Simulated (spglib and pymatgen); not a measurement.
An unreduced description of a crystal follows.

```
CELL_PARAMETERS angstrom
     -6.90732    12.57306     0.00000
     -6.78575    12.57306   -12.82462
     -7.02889     0.00000    12.82462
ATOMIC_POSITIONS crystal
  Cl 0.65498 0.84035 0.56111
  Cl 0.92638 0.95825 0.90001
  Cl 0.51328 0.76965 0.46331
  Cl 0.35198 0.38365 0.09041
  Cl 0.67368 0.19555 0.39421
  Cl 0.10508 0.02795 0.18111
  Cl 0.71448 0.79825 0.29731
  Cl 0.87428 0.13845 0.78791
  Cl 0.86418 0.13115 0.55891
  Cl 0.60468 0.14635 0.59621
  Cl 0.40408 0.20345 0.20251
  Cl 0.12838 0.10725 0.54901
  Cl 0.79988 0.92025 0.62631
  Cl 0.56388 0.54365 0.69311
  Cl 0.14998 0.23465 0.44141
  Cl 0.93728 0.31375 0.01241
  Cl 0.34108 0.02815 0.97801
  Cl 0.76508 0.57225 0.52711
  Cl 0.15628 0.62665 0.08151
  Cl 0.96488 0.66815 0.66351
  Cl 0.41418 0.21075 0.43151
  Cl 0.31348 0.67375 0.32691
  Cl 0.65988 0.74025 0.94631
  Cl 0.17328 0.31395 0.80931
  Cl 0.61848 0.60165 0.04411
  Cl 0.12208 0.71525 0.90891
  Cl 0.62338 0.50155 0.42931
  Cl 0.47848 0.42165 0.36411
  Dy 0.48958 0.48125 0.55781
  Dy 0.34678 0.80265 0.37921
  Dy 0.93158 0.53925 0.61121
  Dy 0.22358 0.12305 0.68471
  Dy 0.78878 0.86065 0.43261
  Dy 0.70078 0.14585 0.73271
  Dy 0.05478 0.21885 0.30571
  Dy 0.57758 0.19605 0.25771
  K  0.22808 0.28795 0.07691
  K  0.90448 0.69975 0.98871
  K  0.05028 0.05395 0.91351
  K  0.37388 0.64215 0.00171
```

### Question
Reduce this cell to its standard setting and name the space group.

### Answer
Monoclinic, point group 2/m, Pearson symbol mP40; the primitive cell holds 40 atoms. Sites, in one of the equivalent choices of origin:

Space group P2₁/c (No. 14); a = 6.907 Å, b = 12.573 Å, c = 12.825 Å, α = γ = 90.00°, β = 90.54°

```
atom  site  symmetry       x       y       z
----  ----  --------  ------  ------  ------
K       4e         1  0.2876  0.7941  0.0353
Dy      4e         1  0.2233  0.1607  0.2477
Dy      4e         1  0.2740  0.4635  0.2374
Cl      4e         1  0.2489  0.3148  0.3965
Cl      4e         1  0.4953  0.2974  0.1748
Cl      4e         1  0.0088  0.3229  0.1711
Cl      4e         1  0.4793  0.0745  0.3825
Cl      4e         1  0.0411  0.5900  0.1182
Cl      4e         1  0.4409  0.0272  0.1306
Cl      4e         1  0.0419  0.5591  0.3744
```

Coordinates from mp-540942 of the Materials Project (computed, not measured). Analysis: spglib and pymatgen, 0.01 Å.
